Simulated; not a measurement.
# Stack of 2H-MoSSe under 2H-WSSe, shifted by two thirds of the diagonal in a perpendicular field, part 2 of 2

What dipole does a perpendicular field induce in the stack of 2H-MoSSe under 2H-WSSe, shifted by two thirds of the diagonal, and does the gap follow? A positive field points along +c.

Plane-wave DFT, PBE-D3(BJ), built-in PAW.

So far. Step 2 (Relaxing the slab): The lattice constant a goes from 3.250 to 3.219 Å.

## Step 3: Atoms held, field 0, start network

A sawtooth potential applies the field, turning back in the middle of the vacuum. With the dipole correction the typed value is the field outside the slab. The induced dipole is small, so the SCF threshold is tight.

The cell differs from the one that the last finished run ended in (c 51.048 → 27.479 Å).

The input, input.yaml:

```yaml
crystal:
  lattice:
    - [3.2185805914, 0.0, 0.0]
    - [-1.6092902957, 2.7873725563, 0.0]
    - [0.0, 0.0, 27.4786362218]
  atoms:
    - { symbol: Se, position: [0.3333333333, 0.6666666667, 0.3275271716] }
    - { symbol: Mo, position: [0.0, 0.0, 0.3896739485] }
    - { symbol: S, position: [0.3333333333, 0.6666666667, 0.4453789568] }
    - { symbol: Se, position: [0.0, 0.0, 0.5538491181] }
    - { symbol: W, position: [0.6666666667, 0.3333333333, 0.6162914052] }
    - { symbol: S, position: [0.0, 0.0, 0.6724728284] }
kpoints:
  mp_grid: { grid: [18, 18, 1] }
  band_path:
    path: [[0, 0, 0], [0.5, 0, 0], [0.33333333, 0.33333333, 0], [0, 0, 0]]
    npoints: 16
hamiltonian:
  xc: pbe
  dispersion: d3bj
scf:
  occupations: { method: fermi_dirac, width: 0.02585 }
  convergence: { dr2_threshold: 1.0e-10 }
efield:
  axis: 3
  dipole_correction: true
  ramp_position: 0.97
  ramp_width: 0.06
  amplitude: 0
output:
  dos: { projected: true, e_range: [-6, 5] }
  write_potential: true
  write_density: true
  volumetric_format: npy
  elf: true
```

Started as:

```bash
dft run input.yaml --threads 2 --pin off --max-ram 3072MiB --backend cpu --events-out ev --progress --plain --runs-dir out
```

Numbers of over 12 decimals in the logs are rounded to 6 here.

The program printed:

```text
[...]
Crystal: 6 atoms, lattice volume = 246.521 Å³
Basis set: ecut = 420 eV, 4915 PW (Γ)
Bands: 44, of which v1, the nominal top of the filled ones, is band 36 counted from 1 (35 counted from 0)
Symmetry: 6 space group operations
[...]
k-points: 37 of 324 (time reversal used)
[...]
SCF iter   1: F=—  HF=-28089.774397 eV  |F-HF|=—  |Δ(HF+E_count)|=         —  Δρ=4.37e-3  dr2=1.79e-1  ethr=1.77e-3  p=-0.071 e·Å  D=-5.24e-2 V/Å  ΔV_dip=1.44 eV  dr2_dipole=9.77e-3  V_vac-E_F(+/−)=5.31/3.87 eV  ⟨swp⟩=10.2  Hψ=7496  notcnv=0  defer=7
efield: sawtooth ramp at fractional position 0.9700 (set: `efield.ramp_position`, or a place that a band, a saddle search or an elastic batch's reference lends), width 0.0600; the density the first Hamiltonian is built on has a dipole p = -0.071 e·Å; the dipole correction subtracts the counter field D = -5.24e-2 V/Å, which shifts the + side's vacuum level by +1.44 eV against the − side's; the planar-averaged density in the ramp window peaks in size at 2.3e-5 e/Å³
[...]
SCF iter   2: F=—  HF=-28089.770300 eV  |F-HF|=—  |Δ(HF+E_count)|=   4.10e-3  Δρ=2.89e-3  dr2=9.14e-2  ethr=2.49e-4  p=-0.048 e·Å  D=-3.53e-2 V/Å  ΔV_dip=0.97 eV  dr2_dipole=2.18e-2  V_vac-E_F(+/−)=5.22/4.25 eV  ⟨swp⟩=3.3  Hψ=2723  notcnv=0  defer=44
[...]
SCF iter  14: F=-28089.763529 eV  HF=-28089.763529 eV  |F-HF|=4.37e-11  |Δ(HF+E_count)|=  3.64e-12  Δρ=1.19e-7  dr2=9.64e-11  ethr=1.00e-12  p=-0.070 e·Å  D=-5.15e-2 V/Å  ΔV_dip=1.41 eV  dr2_dipole=1.10e-11  V_vac-E_F(+/−)=5.35/3.94 eV  ⟨swp⟩=9.3  Hψ=5776  notcnv=0
SCF 1 converged in 14 iterations: F = -28089.763529 eV  dr2 = 9.64e-11
[...]
NSCF: frozen V_eff on 49 k-points
efield: sawtooth ramp at fractional position 0.9700 (kept from the solve that this one continues, or follows in the run), width 0.0600; the density the first Hamiltonian is built on has a dipole p = -0.070 e·Å; the dipole correction subtracts the counter field D = -5.15e-2 V/Å, which shifts the + side's vacuum level by +1.41 eV against the − side's; the planar-averaged density in the ramp window peaks in size at 9.2e-6 e/Å³
[...]
SCF converged after 14 iterations
Free energy (F): -28089.763529 eV
[...]
Internal energy: -28089.763529 eV  (E = F + TS)
E sigma→0 (E₀):  -28089.763529 eV
Entropy (-TS):   -0.000000 eV (-0.000 meV/atom)
Fermi energy:    3.238751 eV
Dipole field:    D = -0.051488 V/Å  (p = -0.070146 e·Å, saw-weighted, corrected)
Work function:   Φ+ = 5.3530 eV   Φ− = 3.9382 eV
Levels:          The Fermi level and band energies are counted from a zero that moves with the ramp; work functions are not
[...]
--- Band table (eV; the first three rows and the last of 37) ---
  k-point 0: bands = [... 32 lower, 1.6015, 1.6015, 2.1140, 2.9017, 4.7881, 4.7881, 5.1451, 5.1451, ... 4 higher]
  k-point 1: bands = [... 32 lower, 1.5277, 1.5431, 2.1356, 2.8504, 4.7195, 4.8391, 4.9533, 5.1049, ... 4 higher]
  k-point 2: bands = [... 32 lower, 1.3465, 1.4311, 2.0975, 2.6936, 4.4695, 4.6679, 4.8212, 5.1467, ... 4 higher]
  k-point 36: bands = [... 32 lower, -0.2542, 0.4666, 1.9281, 2.8325, 3.5945, 4.6225, 4.7170, 5.2195, ... 4 higher]
```

It took 79 s on 2 threads of Intel Xeon at 2.50GHz (Skylake/Cascade Lake), shared host; peak memory 0.79 GiB.

In the SCF lines HF is the Harris–Foulkes energy and dr2 the Hartree energy of the density residual, in eV; the loop may stop once dr2 is under the threshold and the program's other checks hold. Hψ counts applications of the Hamiltonian.

This step gave:

| Quantity | Value |
| --- | --- |
| dipole along the normal | -0.07015 e·Å |
| gap along the path | 0.6928 eV |
| smallest direct gap along the path | 0.7621 eV |
| step between the vacuum levels | 1.415 eV |
| ionisation energy, upper face | 5.690 eV |
| electron affinity, upper face | 4.997 eV |
| ionisation energy, lower face | 4.275 eV |
| gap, the smaller of path and mesh | 0.6928 eV |

Running mean over a fixed 2.7 Å (it still follows the layers) of the planar mean; the ramp of the sawtooth is left out. The electron's electrostatic potential energy less the Fermi level by z:

```csv
z (Å),electron's electrostatic potential energy less the Fermi level (eV)
3.5,3.94
4.0,3.94
4.5,3.94
5.0,3.94
5.5,3.93
6.0,3.89
6.5,3.71
7.0,2.90
7.5,1.20
8.0,-0.704
8.5,-2.63
9.0,-5.22
9.5,-8.85
10.0,-10.8
10.5,-11.2
11.0,-11.6
11.5,-11.2
12.0,-8.20
12.5,-4.36
13.0,-2.16
13.5,-1.15
14.0,-0.704
14.5,-1.44
15.0,-3.31
15.5,-6.56
16.0,-9.42
16.5,-10.3
17.0,-10.6
17.5,-10.8
18.0,-9.09
18.5,-5.31
19.0,-2.07
19.5,0.298
20.0,2.75
20.5,4.61
21.0,5.20
21.5,5.32
22.0,5.35
22.5,5.35
23.0,5.35
23.5,5.35
24.0,5.35
```

The density of states has structure finer than the step of the table below, so its rows give means over 0.2 eV, whole bins alone (the curve runs from -6 to 2.35 eV). Peaks (eV: height): -4.65: 14.6, -4.37: 27.1, -3.77: 8.60, -2.88: 7.97, -2.58: 9.80, -2.06: 8.49, 1.91: 9.58.

Density of states against energy, zero at the Fermi level of the run, which the smearing sets inside the gap; means over each step:

```csv
energy (eV),density of states (states/eV a cell)
-5.8,4.30
-5.6,3.29
-5.4,2.65
-5.2,6.34
-5.0,4.13
-4.8,4.89
-4.6,5.84
-4.4,7.47
-4.2,3.90
-4.0,4.05
-3.8,5.99
-3.6,5.38
-3.4,3.36
-3.2,5.03
-3.0,5.88
-2.8,4.63
-2.6,5.98
-2.4,5.99
-2.2,4.38
-2.0,5.99
-1.8,5.43
-1.6,3.01
-1.4,2.42
-1.2,3.53
-1.0,2.73
-0.8,1.69
-0.6,1.09
-0.4,0.467
-0.2,0
0.0,0
0.2,0
0.4,1.18
0.6,4.17
0.8,3.75
1.0,3.40
1.2,5.11
1.4,5.12
1.6,4.03
1.8,3.76
2.0,5.97
2.2,5.48
```

Projected DOS per atom over height of the atomic layer and energy from the Fermi level. Layers: Se Mo S Se W S from below.

Values in states/eV, 22 rows by 6 columns, each cell a mean:
```
0.36 0.81 0.45 0.67 2.48 0.54
0.51 1.05 0.49 0.42 1.35 0.28
0.66 2.46 0.96 0.20 0.60 0.09
0.65 2.52 0.47 0.03 0.05 0.01
0.81 2.38 0.37 0.03 0.07 0.01
0.09 0.24 0.04 0.00 0.01 0.00
0.00 0.00 0.00 0.00 0.00 0.00
0.00 0.02 0.03 0.09 0.49 0.10
0.00 0.02 0.01 0.27 1.28 0.38
0.03 0.36 0.20 0.51 1.39 0.69
0.32 1.33 0.43 0.53 0.52 0.31
0.38 1.47 0.57 1.24 0.90 0.77
1.00 0.80 0.51 1.40 0.76 1.17
1.23 1.11 0.75 0.63 0.64 0.71
1.38 0.77 1.09 0.45 0.76 0.64
0.50 0.72 0.68 0.68 1.04 0.96
0.43 0.78 0.67 0.85 0.79 1.14
0.91 1.32 1.31 0.43 0.57 0.67
0.76 0.71 0.69 0.94 1.04 1.26
1.04 1.04 1.21 0.59 0.44 0.43
0.55 0.52 0.64 0.55 0.41 0.58
0.49 0.38 0.34 0.70 0.93 0.93
```
Columns: height of the atomic layer (Å) from 9 to 18.5 (not evenly spaced); rows upwards: energy from the Fermi level (eV) from -5.96 to 2.32.

Electronic bands along the path, in eV, zero at the Fermi level of the run, which the smearing sets inside the gap:

```csv
point,band 33,band 34,band 35,band 36,band 37,band 38,band 39,band 40
Γ,-1.64,-1.64,-1.12,-0.34,1.55,1.55,1.91,1.91
halfway,-2.20,-1.98,-1.87,-1.26,0.63,1.07,1.45,2.03
M,-2.02,-1.96,-1.38,-1.35,0.87,1.25,2.33,2.43
halfway,-3.07,-2.57,-1.56,-0.77,0.75,1.54,1.91,2.09
K,-3.49,-2.77,-1.31,-0.41,0.36,1.38,1.48,1.98
halfway,-2.48,-1.97,-1.79,-1.13,0.40,1.05,1.19,1.70
Γ,-1.64,-1.64,-1.12,-0.34,1.55,1.55,1.91,1.91
```

Valence density in the ca plane at fractional y = 1.000, with atoms of Mo and Se and S within 0.2 Å of it. It is the smooth field of the valence electrons, not physical close to the nuclei.

Values in units of 1e0 e/Å³, 5 rows by 16 columns, each cell a mean:
```
0.0 0.0 0.0 0.0 0.0 0.2 1.0 4.6 0.8 0.1 0.1 5.2 4.8 0.3 0.8 0.9
0.0 0.0 0.0 0.0 0.1 0.4 0.4 0.7 0.4 0.2 0.1 0.4 0.5 0.4 0.4 0.4
0.0 0.0 0.0 0.0 0.1 0.5 0.4 0.3 0.5 0.3 0.1 0.1 0.3 0.6 0.3 0.1
0.0 0.0 0.0 0.0 0.1 0.3 0.5 1.4 0.4 0.2 0.1 0.7 0.8 0.4 0.5 0.6
0.0 0.0 0.0 0.0 0.0 0.1 1.3 5.6 0.9 0.1 0.2 9.1 8.3 0.3 0.8 0.8
```
Columns run along c (16.0 Å, from fractional 0.13 to 0.71 of the cell), rows up along a (3.2 Å). Atoms in or near the plane, at fractional coordinates: Mo at (0.39, 0.00), Se at (0.55, 0.00), S at (0.67, 0.00).

ELF in the ca plane at fractional y = 1.000, with atoms of Mo and Se and S within 0.2 Å of it. It is the smooth field of the valence electrons, not physical close to the nuclei.

Ten even steps from '0' (0.00) to '9' (0.94), each cell a mean:
```
01122476663210006985357522674379985210000000
23454246632443103788777422588899863100000000
56776422235776410356664222246665310000000000
77777532347888620012221133112210000000000000
77777532246787510123442122124432100000000000
45665324324665201577776322368887641000000000
12333367752331004887677522587689974200000000
00122574573110016984146422662179986310000000
```
Columns run along c (16.0 Å, from fractional 0.29 to 0.88 of the cell), rows up along a (3.2 Å). Atoms in or near the plane, at fractional coordinates: Mo at (0.39, 0.00), Se at (0.55, 0.00), S at (0.67, 0.00).

Electrostatic potential energy in the ca plane at fractional y = 1.000, with atoms of Mo and Se and S within 0.2 Å of it. With pseudopotentials it is smooth inside the atoms' cores, unlike the true potential.

Values in eV, 5 rows by 16 columns, each cell a mean:
```
  8   8   8   8   8   7   6   3 -30 -34   2   7  -2 -11  -8   1
  8   8   8   8   8   7   4  -2  -5  -6   0   5   5  -4  -2  -6
  8   8   8   8   8   7   2  -7   2   2  -3   4   7   4  -2 -12
  8   8   8   8   8   7   5   0 -12 -15   2   6   3 -10  -3  -3
  8   8   8   8   8   7   6   3 -34 -37   2   7  -3  -8  -9   1
```
Columns run along c (16.0 Å, from fractional 0.07 to 0.65 of the cell; values clipped at the 3rd and 97th percentile), rows up along a (3.2 Å). Atoms in or near the plane, at fractional coordinates: Mo at (0.39, 0.00), Se at (0.55, 0.00).

The gap is 0.69 eV, with the valence edge 5.69 eV and the conduction edge 5.00 eV under the upper vacuum level. Spin-orbit coupling, left out in this run, matters for the bands of elements this heavy.

## Step 4: Atoms held, field 0.1 V/Å

input.yaml: that of step 3 with these lines changed.

```diff
@@ -26,7 +26,6 @@
   dipole_correction: true
-  ramp_position: 0.97
-  ramp_width: 0.06
-  amplitude: 0
+  ramp_position: 0.9545
+  ramp_width: 0.0855
+  amplitude: 0.1
 output:
-  dos: { projected: true, e_range: [-6, 5] }
   write_potential: true
@@ -34,2 +33 @@
   volumetric_format: npy
-  elf: true
```

The program printed:

```text
[...]
Crystal: 6 atoms, lattice volume = 246.521 Å³
Basis set: ecut = 420 eV, 4915 PW (Γ)
Bands: 44, of which v1, the nominal top of the filled ones, is band 36 counted from 1 (35 counted from 0)
Symmetry: 6 space group operations
[...]
k-points: 37 of 324 (time reversal used)
[...]
k-point 0: bands = [... 32 lower, 1.6435, 1.6435, 2.1149, 2.9351, 4.7552, 4.7552, 5.1048, 5.1048, ... 4 higher]
  k-point 1: bands = [... 32 lower, 1.5696, 1.5752, 2.1406, 2.8852, 4.6854, 4.8072, 4.9128, 5.0637, ... 4 higher]
  k-point 2: bands = [... 32 lower, 1.3877, 1.4485, 2.1024, 2.7332, 4.4257, 4.6380, 4.7876, 5.1074, ... 4 higher]
  k-point 36: bands = [... 32 lower, -0.2889, 0.5092, 1.8911, 2.8742, 3.5581, 4.6307, 4.7151, 5.1911, ... 4 higher]
[key lines of the parts left out:]
SCF converged after 17 iterations
Free energy (F): -28089.759191 eV
Fermi energy:    3.237501 eV
Dipole field:    D = -0.012172 V/Å  (p = -0.016583 e·Å, saw-weighted, corrected)
```

Elapsed: 94 s, on 2 threads; peak memory 0.78 GiB; 3.1 min of CPU time.

The dipole is -0.0166 e·Å, 0.0536 e·Å from its value without field, and the gap 0.623 eV.

## Step 5: Atoms held, field -0.1 V/Å

input.yaml: that of step 4 with these lines changed.

```diff
@@ -28,3 +28,3 @@
   ramp_width: 0.0855
-  amplitude: 0.1
+  amplitude: -0.1
 output:
```

The program printed:

```text
[...]
Crystal: 6 atoms, lattice volume = 246.521 Å³
Basis set: ecut = 420 eV, 4915 PW (Γ)
Bands: 44, of which v1, the nominal top of the filled ones, is band 36 counted from 1 (35 counted from 0)
Symmetry: 6 space group operations
[...]
k-points: 37 of 324 (time reversal used)
[...]
k-point 0: bands = [... 32 lower, 1.5660, 1.5660, 2.1191, 2.8776, 4.8284, 4.8284, 5.1930, 5.1930, ... 4 higher]
  k-point 1: bands = [... 32 lower, 1.4925, 1.5170, 2.1373, 2.8249, 4.7608, 4.8784, 5.0014, 5.1536, ... 4 higher]
  k-point 2: bands = [... 32 lower, 1.3120, 1.4196, 2.1003, 2.6627, 4.5205, 4.7052, 4.8620, 5.1937, ... 4 higher]
  k-point 36: bands = [... 32 lower, -0.2117, 0.4311, 1.9726, 2.7974, 3.6385, 4.5969, 4.7504, 5.2533, ... 4 higher]
[key lines of the parts left out:]
SCF converged after 17 iterations
Free energy (F): -28089.773220 eV
Fermi energy:    3.248208 eV
Dipole field:    D = -0.090777 V/Å  (p = -0.123671 e·Å, saw-weighted, corrected)
```

Elapsed: 93 s, on 2 threads; peak memory 0.79 GiB.

The dipole is -0.124 e·Å, -0.0535 e·Å from its value without field, and the gap 0.761 eV.

## Step 6: Response, atoms held

This step: plane-wave DFT, PBE-D3(BJ), built-in PAW; response to a field along the normal, atoms held.

The dipoles give the slope, and the difference of two potentials shows where the field is screened.

This step gave:

- equivalent conductor thickness p/(ε₀AE): 10.80 Å
- distance between the outer atoms: 9.479 Å

Table of dipole of the cell by applied field:

```csv
applied field (V/Å),dipole of the cell (e·Å)
-0.1000,-0.124
0.0000,-0.0701
0.1000,-0.0166
```

Local field over the applied field, running mean. From the potentials at -0.1 and 0.1 V/Å; running mean over 2.8 Å. The local field over applied field by z:

```csv
z (Å),local field over applied field
4.5,0.998
5.0,0.994
5.5,0.982
6.0,0.952
6.5,0.883
7.0,0.763
7.5,0.610
8.0,0.447
8.5,0.286
9.0,0.158
9.5,0.0788
10.0,0.0435
10.5,0.0316
11.0,0.0393
11.5,0.0629
12.0,0.105
12.5,0.166
13.0,0.216
13.5,0.236
14.0,0.232
14.5,0.200
15.0,0.141
15.5,0.0859
16.0,0.0536
16.5,0.0387
17.0,0.0397
17.5,0.0624
18.0,0.109
18.5,0.204
19.0,0.343
19.5,0.504
20.0,0.665
20.5,0.809
21.0,0.914
21.5,0.967
22.0,0.988
22.5,0.996
23.0,0.999
```

Electrons, planar mean, per unit field. Induced electron density against z:

z (Å), induced electron density (e/Å³ per V/Å) and a bar from the least value:
```
      4.5    0.00001 ###############
      5.0    0.00002 ###############
      5.5    0.00007 ###############
      6.0    0.00019 ################
      6.5    0.00052 #################
      7.0    0.00128 ####################
      7.5    0.00270 ##########################
      8.0    0.00354 ##############################
      8.5    0.00152 #####################
      9.0    0.00082 ###################
      9.5    0.00047 #################
     10.0   -0.00072 ############
     10.5    0.00007 ###############
     11.0    0.00025 ################
     11.5    0.00001 ###############
     12.0   -0.00061 #############
     12.5   -0.00083 ############
     13.0   -0.00200 #######
     13.5   -0.00071 ############
     14.0    0.00141 #####################
     14.5    0.00162 ######################
     15.0    0.00081 ##################
     15.5    0.00059 ##################
     16.0   -0.00034 ##############
     16.5   -0.00041 #############
     17.0    0.00014 ################
     17.5    0.00039 #################
     18.0   -0.00043 #############
     18.5   -0.00093 ###########
     19.0   -0.00220 ######
     19.5   -0.00358 
     20.0   -0.00221 ######
     20.5   -0.00094 ###########
     21.0   -0.00036 ##############
     21.5   -0.00013 ###############
     22.0   -0.00004 ###############
     22.5   -0.00001 ###############
     23.0    0.00000 ###############
```

The smaller of the gaps on the path and on the k-mesh, counted as 0 under 0.03 eV. The gap by applied field:

```csv
applied field (V/Å),gap (eV)
-0.1000,0.761
0.0000,0.693
0.1000,0.623
```

By hand: between -0.1 and 0.1 V/Å the dipole changes by 0.1071 e·Å, a slope of 0.5354 e·Å²/V. A perfect conductor of thickness t has p = ε₀AEt, so t = 180.95 × 0.5354 / 8.971 = 10.80 Å (e/ε₀ = 180.95 V·Å, A in Å²).

The induced dipole is that of a conductor 10.80 Å thick.

## Step 7: Outcome

| Property | Result |
| --- | --- |
| gap without field | 0.693 eV |
| ionisation energy, upper face | 5.69 eV |
| electron affinity, upper face | 5.00 eV |
| step between the vacuum levels | 1.41 eV |
| equivalent conductor thickness, atoms held | 10.8 Å |

In words: The induced dipole equals that of a perfect conductor 10.80 Å thick, while the outer atoms lie 9.48 Å apart; an out-of-plane ε follows only once a thickness t is chosen, by 1 − 1/ε = 10.80 Å / t. The two faces differ: the vacuum level above lies 1.41 eV higher than the one below. The gap goes from 0.69 eV to 0.76 eV at -0.1 V/Å. With the field reversed the gap is 0.62 eV at 0.1 V/Å. Semilocal functionals give gaps that are too small, and excitons are not included. Spin-orbit coupling is left out, which matters for the bands of elements this heavy.

[Logs are printed without paths, hosts, clocks, repeated set-up lines and the standing remarks that a program may print on its own settings, such as how far it seeks lower states.]

[Hosts, paths, dates, database ids (printed as entryN), source tags and the programs' standing remarks are cut or masked in the printed files.]

[Maps of the electrostatic potential energy from the program leave out the sawtooth potential of an applied field or a dipole correction, so their vacuum need not be flat; planar profiles and work functions include it.]

[The density of states shown here was stored with 400 of the rows of the run's finer table, so its peaks can read low, often by over a quarter, or be missed, and its means over a window can be off by a tenth or more.]
